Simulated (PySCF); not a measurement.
Gas-phase reaction: GaCl + 2 CH3 = Ga(CH3)2Cl

Computed with PySCF and rigid-rotor harmonic-oscillator thermochemistry at 1 bar. † marks an energy on the PBE0/def2-TZVP geometry and frequencies; other levels use their own. CCSD(T) freezes the core. 6-31G* has spherical d functions here. Open shells (unrestricted): CH3 (multiplicity 2); the rest are closed-shell singlets. Ga: all electrons, no relativistic terms. Methyl groups turn as free rotors in Ga(CH3)2Cl. Ga(CH3)2Cl: computed as isolated molecules; such fragments, hydroxides, amides, oligomers or adducts are transient or little studied in the gas. CCSD(T) isn't extrapolated to the basis-set limit. The harmonic model lacks anharmonicity and excited electronic states, which grow with temperature; levels with a mode under 35 cm⁻¹ are left out.

ΔH° and ΔS° at 298 K: BLYP/def2-TZVP† -337 kJ, -274 J/K; CCSD(T)/def2-SVP† -396 kJ, -274 J/K; HF/6-31G* -256 kJ, -284 J/K.

Q: With the heat capacities included, give log10 K (1 bar) at 500, 1000, 1200, 1600, 2500 K from BLYP/def2-TZVP†, CCSD(T)/def2-SVP†, HF/6-31G*.

A: 
```tsv
T (K)	BLYP/def2-TZVP†	CCSD(T)/def2-SVP†	HF/6-31G*
500	20.8	27.0	11.8
1000	3.2	6.3	-1.7
1200	0.3	2.9	-3.9
1600	-3.3	-1.4	-6.6
2500	-7.0	-5.8	-9.5
```
